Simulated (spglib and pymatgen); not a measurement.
This cell was written in a non-standard basis with a shifted origin.

```xyz
5
Lattice="1.9396 1.9396 6.7638 1.9396 -1.9396 6.7638 3.8792 0.0000 0.0000" Properties=species:S:1:pos:R:3 pbc="T T T"
Bi     4.6458    -1.4830     6.7943
O      4.6458     0.4566    10.1762
O      4.6458     0.4566     3.4124
Tb     2.7062     0.4566     4.5237
Tb     2.7062     0.4566     9.0649
```

Problem. Reduce this cell to its standard setting and name the space group.

Solution. Tetragonal, point group 4/mmm, Pearson symbol tI10; the primitive cell holds 5 atoms. Sites, in one of the equivalent choices of origin:

Space group I4/mmm (No. 139); a = b = 3.8792 Å, c = 13.5275 Å, α = β = γ = 90.00°

| atom | site | symmetry | x | y | z |
|---|---|---|---|---|---|
| Tb | 4e | 4mm | 0.0000 | 0.0000 | 0.3321 |
| Bi | 2a | 4/mmm | 0.0000 | 0.0000 | 0.0000 |
| O | 4d | -4m2 | 0.0000 | 0.5000 | 0.2500 |

Structure: Materials Project mp-1068954, relaxed with DFT. Worked out with spglib and pymatgen to 0.01 Å.
